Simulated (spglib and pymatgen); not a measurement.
## YbZnIn in P6₃/mmc

Space group P6₃/mmc (No. 194); a = b = 4.755 Å, c = 7.188 Å, α = β = 90.00°, γ = 120.00°

| atom | site | symmetry | x | y | z |
|---|---|---|---|---|---|
| Yb | 2a | -3m. | 0.0000 | 0.0000 | 0.0000 |
| Zn | 2c | -6m2 | 0.3333 | 0.6667 | 0.2500 |
| In | 2d | -6m2 | 0.6667 | 0.3333 | 0.2500 |

**Question.** Generate every atomic position in the conventional cell.

**Answer.** 6 atoms, in fractional coordinates:

```tsv
atom	x	y	z
Yb	0.0000	0.0000	0.0000
Yb	0.0000	0.0000	0.5000
Zn	0.3333	0.6667	0.2500
Zn	0.6667	0.3333	0.7500
In	0.3333	0.6667	0.7500
In	0.6667	0.3333	0.2500
```

Coordinates from mp-1077753 of the Materials Project (computed, not measured). Analysis: spglib and pymatgen, 0.01 Å.
